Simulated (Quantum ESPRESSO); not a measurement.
Density of states of MgTe (P6_3mc, 4 atoms in the cell).

```
MgTe
1.0
    4.69853     0.00000     0.00000
   -2.34926     4.06905     0.00000
    0.00000     0.00000     7.61334
Mg Te
2 2
Direct
  0.33333   0.66667   0.99599
  0.66667   0.33333   0.49599
  0.33333   0.66667   0.37401
  0.66667   0.33333   0.87401
```

Computed with PBE, GBRV 1.5 ultrasoft (PBE) pseudopotentials (plane waves; Quantum ESPRESSO 7.5).

SCF settings: ecutwfc = 40 Ry; ecutrho = 200 Ry; occupations = fixed; potentials = {Mg: mg_pbe_v1.4.uspp.F.UPF, Te: te_pbe_v1.uspp.F.UPF}; K_POINTS = automatic 4 4 3 0 0 0; nbnd = 24; conv_thr = 1e-10 Ry; mixing_beta = 0.4. Keys of the DOS step: nscf.calculation = nscf; nscf.verbosity = high; nscf.occupations = tetrahedra_opt; nscf.startingwfc = random; nscf.diago_thr_init = 1e-06; nscf.diagonalization = cg; dos.x.fildos = dos.dat; dos.x.Emin = -15 eV; dos.x.Emax = 30 eV; dos.x.DeltaE = 0.1 eV.

The starting cell comes from a database of computed structures (which also holds hypothetical and non-ambient phases and stackings), without a prior relaxation at this level. Its lattice was rescaled by a random factor within 2.5 % of one. Spin-orbit coupling is off.

Total DOS (both spins), as means of the tabulated values in each energy bin; the zero is the program's Fermi level or highest filled level, and the curve is cut to this window:

```
E (eV) | states/eV/cell
    -7.80 |  0.00
    -7.40 |  0.00
    -7.00 |  0.00
    -6.60 |  0.00
    -6.20 |  0.00
    -5.80 |  0.00
    -5.40 |  0.00
    -5.00 |  0.00
    -4.60 |  0.00
    -4.20 |  0.00
    -3.80 |  0.00
    -3.40 | ################### 3.82
    -3.00 | ################### 3.74
    -2.60 | ##### 1.09
    -2.20 | ##################### 4.28
    -1.80 | ###################### 4.34
    -1.40 | ############################ 5.51
    -1.00 | ############################## 5.99
    -0.60 | #### 0.74
    -0.20 |  0.00
     0.20 |  0.00
     0.60 |  0.00
     1.00 |  0.00
     1.40 |  0.00
     1.80 |  0.04
     2.20 | # 0.17
     2.60 | ########## 2.03
     3.00 | ###################### 4.48
     3.40 | ############ 2.49
     3.80 | ######## 1.52
```

The gap on the SCF mesh is 2.11 eV.
